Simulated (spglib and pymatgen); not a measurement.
**Dy(Mo3S4)2 in R-3**

Space group R-3, hexagonal axes (No. 148); a = 9.123 Å, b = 9.123 Å, c = 11.324 Å, α = 90.00°, β = 90.00°, γ = 120.00°

```
atom  site  symmetry       x       y       z
----  ----  --------  ------  ------  ------
Dy      3a       -3.  0.0000  0.0000  0.0000
Mo     18f         1  0.1580  0.1759  0.4023
S       6c        3.  0.0000  0.0000  0.2384
S      18f         1  0.0445  0.3309  0.0824
```

### Question
Generate every atomic position in the conventional cell.

### Answer
45 atoms, in fractional coordinates:

| atom | x | y | z |
|---|---|---|---|
| Dy | 0.0000 | 0.0000 | 0.0000 |
| Dy | 0.3333 | 0.6667 | 0.6667 |
| Dy | 0.6667 | 0.3333 | 0.3333 |
| Mo | 0.0179 | 0.8420 | 0.4023 |
| Mo | 0.1574 | 0.6488 | 0.0690 |
| Mo | 0.1580 | 0.1759 | 0.4023 |
| Mo | 0.1753 | 0.4908 | 0.2644 |
| Mo | 0.1759 | 0.0179 | 0.5977 |
| Mo | 0.3154 | 0.8247 | 0.2644 |
| Mo | 0.3512 | 0.5087 | 0.0690 |
| Mo | 0.4908 | 0.3154 | 0.7356 |
| Mo | 0.4913 | 0.8426 | 0.0690 |
| Mo | 0.5087 | 0.1574 | 0.9310 |
| Mo | 0.5092 | 0.6846 | 0.2644 |
| Mo | 0.6488 | 0.4913 | 0.9310 |
| Mo | 0.6846 | 0.1753 | 0.7356 |
| Mo | 0.8241 | 0.9821 | 0.4023 |
| Mo | 0.8247 | 0.5092 | 0.7356 |
| Mo | 0.8420 | 0.8241 | 0.5977 |
| Mo | 0.8426 | 0.3512 | 0.9310 |
| Mo | 0.9821 | 0.1580 | 0.5977 |
| S | 0.0000 | 0.0000 | 0.2384 |
| S | 0.0000 | 0.0000 | 0.7616 |
| S | 0.3333 | 0.6667 | 0.4283 |
| S | 0.3333 | 0.6667 | 0.9051 |
| S | 0.6667 | 0.3333 | 0.0949 |
| S | 0.6667 | 0.3333 | 0.5717 |
| S | 0.0024 | 0.3803 | 0.7491 |
| S | 0.0445 | 0.3309 | 0.0824 |
| S | 0.0469 | 0.7112 | 0.5843 |
| S | 0.2864 | 0.9555 | 0.0824 |
| S | 0.2888 | 0.3358 | 0.5843 |
| S | 0.3309 | 0.2864 | 0.9176 |
| S | 0.3358 | 0.0469 | 0.4157 |
| S | 0.3778 | 0.9976 | 0.7491 |
| S | 0.3803 | 0.3778 | 0.2509 |
| S | 0.6197 | 0.6222 | 0.7491 |
| S | 0.6222 | 0.0024 | 0.2509 |
| S | 0.6642 | 0.9531 | 0.5843 |
| S | 0.6691 | 0.7136 | 0.0824 |
| S | 0.7112 | 0.6642 | 0.4157 |
| S | 0.7136 | 0.0445 | 0.9176 |
| S | 0.9531 | 0.2888 | 0.4157 |
| S | 0.9555 | 0.6691 | 0.9176 |
| S | 0.9976 | 0.6197 | 0.2509 |

Coordinates from mp-1103518 of the Materials Project (computed, not measured). By spglib and pymatgen, symprec 0.01 Å.
